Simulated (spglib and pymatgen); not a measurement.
Space group R-3, hexagonal axes (No. 148); a = b = 5.2488 Å, c = 14.4985 Å, α = β = 90.00°, γ = 120.00°

| atom | site | symmetry | x | y | z |
|---|---|---|---|---|---|
| Ca | 3b | -3. | 0.0000 | 0.0000 | 0.5000 |
| V | 3a | -3. | 0.0000 | 0.0000 | 0.0000 |
| F | 18f | 1 | 0.0162 | 0.2943 | 0.0745 |

**Question.** Which lines does a powder of this crystal give with Cu Kα radiation (λ = 1.54184 Å)?

**Answer.** Simulated powder pattern, Cu Kα, λ = 1.54184 Å (kinematic, ideal powder, no thermal factors, no anomalous dispersion; the 30 strongest lines at most, above 1 %, up to 2θ = 90°):

```csv
2θ (°),I/Imax (%),hkl
18.36,3.8,(0003)
20.48,7.2,(1 0 -1 1)
23.09,100,(0 1 -1 2)
31.57,24,(1 0 -1 4)
34.17,4.3,(1 1 -2 0)
39.06,32,(1 1 -2 3)+(2 -1 -1 3)
41.64,6.1,(2 0 -2 2)
47.20,14,(0 2 -2 4)
51.40,33,(2 -1 -1 6)+(1 1 -2 6)
53.72,1.4,(2 1 -3 1)+(3 -1 -2 1)
54.51,3.6,(0 1 -1 8)
54.92,11,(3 -2 -1 2)+(1 2 -3 2)
59.55,10,(3 -1 -2 4)+(2 1 -3 4)
61.17,13,(3 0 -3 0)
62.87,1.7,(3 -2 -1 5)+(1 2 -3 5)
65.92,5.3,(2 0 -2 8)
67.85,2.9,(1 0 -1 10)
68.32,3.7,(1 1 -2 9)+(2 -1 -1 9)
75.00,1.3,(2 2 -4 3)+(4 -2 -2 3)
76.38,4.8,(1 2 -3 8)+(3 -2 -1 8)
76.73,6.2,(3 1 -4 2)+(4 -1 -3 2)
78.20,1.3,(0 2 -2 10)
79.30,1.9,(0 0 0 12)
80.69,2.1,(1 3 -4 4)+(4 -3 -1 4)
83.91,5.4,(2 2 -4 6)+(4 -2 -2 6)
86.73,2.8,(0 4 -4 2)
88.17,3.2,(2 1 -3 10)+(3 -1 -2 10)
89.25,1.6,(1 1 -2 12)+(2 -1 -1 12)
```

Structure: Materials Project mp-1391106, relaxed with DFT. By spglib and pymatgen, symprec 0.01 Å.
